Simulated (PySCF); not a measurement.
Gas-phase reaction: 2 SnCl₂ + 2 H → 2 SnHCl + Cl₂

Computed with PySCF and rigid-rotor harmonic-oscillator thermochemistry at 1 bar. † marks an energy on the PBE0/def2-TZVP geometry and frequencies; other levels use their own. MP2 and CCSD(T) freeze the core. Open shells (unrestricted): H (multiplicity 2); the rest are closed-shell singlets. Sn: scalar-relativistic def2 core potential, no spin-orbit coupling. SnHCl: computed as isolated molecules; such fragments, hydroxides, amides, oligomers or adducts are transient or little studied in the gas. MP2 isn't extrapolated to the basis-set limit; its ΔH°(298 K) is 89.3 kJ in def2-SVP and 76.2 kJ in def2-TZVPP. CCSD(T) isn't extrapolated to the basis-set limit; its ΔH°(298 K) is 38.9 kJ in def2-SVP and 21.7 kJ in def2-TZVPP. The harmonic model lacks anharmonicity and excited electronic states, which grow with temperature; levels with a mode under 35 cm⁻¹ are left out. Soft modes under 120 cm⁻¹ make the harmonic entropy rough for SnCl₂.

ΔH° and ΔS° at 298 K: BLYP/def2-TZVP† 17 kJ, -71 J/K; CCSD(T)/def2-SVP† 39 kJ, -71 J/K; MP2/def2-SVP† 89 kJ, -71 J/K; MP2/def2-TZVPP† 76 kJ, -71 J/K; PBE0/def2-TZVP 40 kJ, -71 J/K; ωB97M-V/def2-TZVP† 24 kJ, -71 J/K.

### Question
With the heat capacities included, give log10 K (1 bar) at 1000, 1200, 1600, 1800, 2000 K from BLYP/def2-TZVP†, CCSD(T)/def2-SVP†, MP2/def2-SVP†, MP2/def2-TZVPP†, PBE0/def2-TZVP, ωB97M-V/def2-TZVP†.

### Answer
| T (K) | BLYP/def2-TZVP† | CCSD(T)/def2-SVP† | MP2/def2-SVP† | MP2/def2-TZVPP† | PBE0/def2-TZVP | ωB97M-V/def2-TZVP† |
|---|---|---|---|---|---|---|
| 1000 | -5.2 | -6.3 | -9.0 | -8.3 | -6.4 | -5.6 |
| 1200 | -5.1 | -6.1 | -8.3 | -7.7 | -6.2 | -5.5 |
| 1600 | -5.1 | -5.9 | -7.5 | -7.1 | -5.9 | -5.4 |
| 1800 | -5.1 | -5.8 | -7.3 | -6.9 | -5.8 | -5.4 |
| 2000 | -5.2 | -5.7 | -7.1 | -6.7 | -5.8 | -5.4 |
